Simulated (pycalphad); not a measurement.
An equivalent pycalphad script:

```python
from pycalphad import Database, equilibrium, calculate, variables as v
import numpy as np
db = Database('COST507.tdb')
comps = ['CU', 'CR', 'VA']
phases = ['BCC_A2', 'FCC_A1', 'LIQUID']
eq = equilibrium(db, comps, phases, {v.X('CR'): 0.3905, v.T: np.arange(2400, 499, -50), v.P: 101325, v.N: 1}, output=['HM', 'SM'])
```

Source of the numbers: pycalphad with the COST 507 light-alloy database (1999); pressure 1 atm. The database dates from 1999; later assessments differ in places, in temperatures and in the compounds included. Phase fractions are per mole of atoms. Kinetics are ignored, which matters at the lower temperatures.

Results at three of the temperatures:

```
T = 1450.00 K, P = 101325 Pa, N = 1 mol of atoms
G = -73789 J/mol, H = 42751 J/mol, S = 80.37 J/(mol K)  (SER reference)
chemical potentials (J/mol): Cu -79452, Cr -64950
phase             fraction      x(Cu)      x(Cr)
LIQUID              0.6287     0.9695     0.0305
BCC_A2              0.3713    4.7e-08     1.0000
```

```
T = 900.00 K, P = 101325 Pa, N = 1 mol of atoms
G = -36554 J/mol, H = 16126 J/mol, S = 58.53 J/(mol K)  (SER reference)
chemical potentials (J/mol): Cu -39954, Cr -31248
phase             fraction      x(Cu)      x(Cr)
FCC_A1              0.6096     0.9999    0.00011
BCC_A2              0.3904   1.68e-12     1.0000
```

```
T = 850.00 K, P = 101325 Pa, N = 1 mol of atoms
G = -33668 J/mol, H = 14682 J/mol, S = 56.88 J/(mol K)  (SER reference)
chemical potentials (J/mol): Cu -36884, Cr -28649
phase             fraction      x(Cu)      x(Cr)
FCC_A1              0.6095     0.9999   5.21e-05
BCC_A2              0.3905   3.38e-13     1.0000
```

Changes of the phase set, refined by bisection:

```json
[
 {"T (K)": "1811.8", "phases above": "liquid", "phases below": "bcc + liquid"},
 {"T (K)": "1347 ± 3", "phases above": "bcc + liquid", "phases below": "bcc + fcc"}
]
```

FCC_A1 is fcc; BCC_A2 is bcc.
